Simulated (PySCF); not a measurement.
Gas-phase reaction: 2 InBr3 + 3 F2 → 2 InF3 + 3 Br2

Method: PySCF energies plus ideal-gas RRHO corrections (1 bar). † marks an energy on the PBE0/def2-TZVP geometry and frequencies; other levels use their own. MP2 freezes the core. All species are closed-shell singlets. In: scalar-relativistic def2 core potential, no spin-orbit coupling. Br: all electrons, no relativistic terms. MP2 isn't extrapolated to the basis-set limit.

```
level              ΔH°(298 K), kJ
-----------------  --------------
MP2/def2-SVP†                -808
MP2/def2-TZVPP†              -858
PBE/def2-SVP                 -732
PBE0/def2-TZVP                  ?
r2SCAN/def2-TZVP†               ?
```

Task: Fill in the missing entries.

Result: 
- PBE0/def2-TZVP, ΔH°(298 K), kJ: -812
- r2SCAN/def2-TZVP†, ΔH°(298 K), kJ: -816
